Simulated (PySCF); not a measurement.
Zn(Br)(GeH3) (BrGeH3Zn), SMILES [Zn]([GeH3])[Br]. Atoms are numbered in the order given.

```xyz
6

Zn     0.0000     0.0000    -0.0567
Br     0.0000     0.0000    -2.3214
Ge     0.0000     0.0000     2.3217
H     -1.2531     0.7235     2.8855
H      0.0000    -1.4469     2.8855
H      1.2531     0.7235     2.8855
```

Coordinates come from a PBE-D3(BJ)/def2-SVP optimisation.

Calculation: B3LYP/def2-TZVPD (PySCF).

Symmetry labels are those of the subgroup Cs that the program uses (full group C3v).

Problem. List the valence orbital energies around the gap with their symmetry. (The exact figures need the calculation; the answer reports its results.)

Solution. 
```
orbital  symmetry  energy (eV)
-------  --------  -----------
HOMO−7         A"       -14.83
HOMO−6         A'       -14.58
HOMO−5         A'        -9.95
HOMO−4         A'        -9.60
HOMO−3         A"        -9.60
HOMO−2         A'        -8.01
HOMO−1         A"        -8.01
HOMO           A'        -7.95
LUMO           A'        -1.39
LUMO+1         A'        -1.34
LUMO+2         A"        -1.34
LUMO+3         A'         0.10
```
